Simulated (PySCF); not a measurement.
Gas-phase reaction: 2 SbBr3 + 5 F2 = 2 SbF5 + 3 Br2

Energies from PySCF, thermal terms from the rigid-rotor harmonic-oscillator model, ideal gas at 1 bar. † marks an energy on the PBE0/def2-TZVP geometry and frequencies; other levels use their own. All species are closed-shell singlets. B3LYP is the form with VWN-RPA correlation. Sb: scalar-relativistic def2 core potential, no spin-orbit coupling. Br: all electrons, no relativistic terms. The harmonic model lacks anharmonicity and excited electronic states, which grow with temperature; levels with a mode under 35 cm⁻¹ are left out. Soft modes under 120 cm⁻¹ make the harmonic entropy rough for SbBr3, SbF5.

```csv
level,"ΔE electronic, kJ","ΔH°(298 K), kJ","ΔS°(298 K), J/K","ΔG°(1600 K), kJ"
B3LYP/def2-TZVP†,-1960,-1951,-332,-1446
PBE/def2-SVP,-1704,-1694,-320,-1210
PBE0/def2-TZVP,-1973,-1963,-332,-1458
r2SCAN/def2-TZVP†,-2014,-2005,-332,-1499
ωB97X-V/def2-TZVP†,-2042,-2033,-332,-1528
```
ΔH° is lowest at ωB97X-V/def2-TZVP† and highest at PBE/def2-SVP. No reference value is set beside these.
